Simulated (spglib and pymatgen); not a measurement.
LiY(WO4)2 in P2/c

Space group P2/c (No. 13); a = 5.100 Å, b = 5.942 Å, c = 11.038 Å, α = 90.00°, β = 113.76°, γ = 90.00°

```json
[
 {"atom": "Li", "site": "2f", "symmetry": "2", "x": "0.5000", "y": "0.2512", "z": "0.2500"},
 {"atom": "Y", "site": "2e", "symmetry": "2", "x": "0.0000", "y": "0.6785", "z": "0.2500"},
 {"atom": "W", "site": "4g", "symmetry": "1", "x": "0.2358", "y": "0.1731", "z": "0.4870"},
 {"atom": "O", "site": "4g", "symmetry": "1", "x": "0.2094", "y": "0.6281", "z": "0.1081"},
 {"atom": "O", "site": "4g", "symmetry": "1", "x": "0.2702", "y": "0.3650", "z": "0.3648"},
 {"atom": "O", "site": "4g", "symmetry": "1", "x": "0.1528", "y": "0.0839", "z": "0.1117"},
 {"atom": "O", "site": "4g", "symmetry": "1", "x": "0.6493", "y": "0.1114", "z": "0.5967"}
]
```

Do the factor-group analysis of the Γ-point phonons.

Point group 2/m, 24 atoms in the primitive cell, 72 modes. Γ = 17Ag + 19Bg + 17Au + 19Bu. Acoustic: Au + 2Bu. IR active: 16Au + 17Bu. Raman active: 17Ag + 19Bg. Silent: none. (Labels as in phonopy's character tables, standard setting.)

The structure is the DFT-relaxed one (GGA, GGA+U or r2SCAN) of Materials Project entry mp-1191085. By spglib and pymatgen, symprec 0.01 Å.
